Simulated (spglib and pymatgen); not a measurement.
**P2O5: a form to analyse**

The cell below is in an arbitrary setting: basis, origin, orientation and order of atoms are not standard.

```cif
data_O20P8
_chemical_formula_sum 'O20 P8'
_space_group_name_H-M_alt 'P 1'
_space_group_IT_number 1
_cell_length_a 7.40798
_cell_length_b 10.22563
_cell_length_c 10.72143
_cell_angle_alpha 118.482
_cell_angle_beta 136.356
_cell_angle_gamma 46.356
loop_
_space_group_symop_operation_xyz
  'x, y, z'
loop_
_atom_site_label
_atom_site_type_symbol
_atom_site_fract_x
_atom_site_fract_y
_atom_site_fract_z
_atom_site_occupancy
O1 O 0.74515 0.68080 0.80416 1
O2 O 0.54170 0.26965 0.47168 1
O3 O 0.63034 0.67880 0.52030 1
O4 O 0.13034 0.89932 0.02030 1
O5 O 0.30578 0.56160 0.35802 1
O6 O 0.05504 0.84849 0.22835 1
O7 O 0.68697 0.18080 0.02507 1
O8 O 0.36474 0.06160 0.13750 1
O9 O 0.91583 0.34546 0.13950 1
O10 O 0.24515 0.06637 0.30416 1
O11 O 0.29001 0.85684 0.81554 1
O12 O 0.80578 0.17880 0.85802 1
O13 O 0.21272 0.51298 0.80719 1
O14 O 0.41583 0.56637 0.63950 1
O15 O 0.18697 0.84546 0.52507 1
O16 O 0.04170 0.34849 0.97168 1
O17 O 0.86474 0.39932 0.63750 1
O18 O 0.71272 0.76965 0.30719 1
O19 O 0.55504 0.01298 0.72835 1
O20 O 0.79001 0.35684 0.31554 1
P1 P 0.89679 0.25006 0.20876 1
P2 P 0.89973 0.56241 0.70399 1
P3 P 0.76917 0.06241 0.88871 1
P4 P 0.39679 0.75006 0.70876 1
P5 P 0.03397 0.24529 0.02111 1
P6 P 0.39973 0.93001 0.20399 1
P7 P 0.53397 0.43001 0.52111 1
P8 P 0.26917 0.74529 0.38871 1
```

Problem. What is the symmetry of this crystal? Give space group, standard cell and sites.

Solution. Trigonal, point group 3m, Pearson symbol hR28; the primitive cell holds 28 atoms. Sites, in one of the equivalent choices of origin:

Space group R3c, hexagonal axes (No. 161); a = 10.226 Å, b = 10.226 Å, c = 13.424 Å, α = 90.00°, β = 90.00°, γ = 120.00°

| atom | site | symmetry | x | y | z |
|---|---|---|---|---|---|
| P | 18b | 1 | 0.1661 | 0.0168 | 0.4608 |
| P | 6a | 3. | 0.0000 | 0.0000 | 0.1316 |
| O | 18b | 1 | 0.1479 | 0.1312 | 0.0791 |
| O | 18b | 1 | 0.1322 | 0.1473 | 0.4282 |
| O | 6a | 3. | 0.0000 | 0.0000 | 0.2384 |
| O | 18b | 1 | 0.0593 | 0.3619 | 0.0920 |

Structure: Materials Project mp-562613, relaxed with DFT. Analysis: spglib and pymatgen, 0.01 Å.
